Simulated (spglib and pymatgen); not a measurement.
Space group R-3c, hexagonal axes (No. 167); a = b = 8.0270 Å, c = 20.9070 Å, α = β = 90.00°, γ = 120.00°

```tsv
atom	site	symmetry	x	y	z
Er	6b	-3.	0.0000	0.0000	0.0000
Al	36f	1	0.1952	0.2053	0.1370
Al	6a	32	0.0000	0.0000	0.2500
Au	18e	.2	0.3251	0.3251	0.2500
```

Task: List the spots of the zero-order Laue zone for the beam along [011].

Result: one of each Friedel pair, out to 0.61 1/Å (kinematic intensities, thin crystal, no double diffraction; above 0.5 % of the strongest):

```
hkl     g (1/Å)  d (Å)  I (%)
------  -------  -----  -----
0 2 -2    0.303  3.298    4.4
3 -1 1    0.384  2.607     14
3 -2 2    0.392  2.548    6.1
300       0.432  2.317    100
3 -4 4    0.553  1.809     10
0 4 -4    0.606  1.649    2.5
```

Structure: Materials Project mp-16624, relaxed with DFT. By spglib and pymatgen, symprec 0.01 Å.
